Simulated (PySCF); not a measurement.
Na₃, SMILES [Na][Na][Na] (connectivity only; charge and spin as stated), neutral, multiplicity 2.

Coordinates come from a B3LYP-D3(BJ)/def2-TZVP optimisation.

Method: C-PCM-B3LYP/def2-TZVPD (PySCF).

The values are the electrostatic part of the solvation free energy, E(continuum) − E(gas) at the gas-phase geometry, in a cavity of scaled van der Waals radii (PySCF's table); cavitation and dispersion terms are not included. A continuum can't describe solvent molecules that bind to the metal. The dipole moment in vacuum is 0.06 D.

Estimate the values in water (ε = 78.36), acetone (ε = 20.49), 1-octanol (ε = 9.86). (Estimate from the structure and the level; the computed values follow.)


```tsv
solvent	ε	ΔG(elec) (kcal/mol)	dipole (D)
water	78.36	-1.5	0.87
acetone	20.49	-1.4	0.80
1-octanol	9.86	-1.3	0.71
```
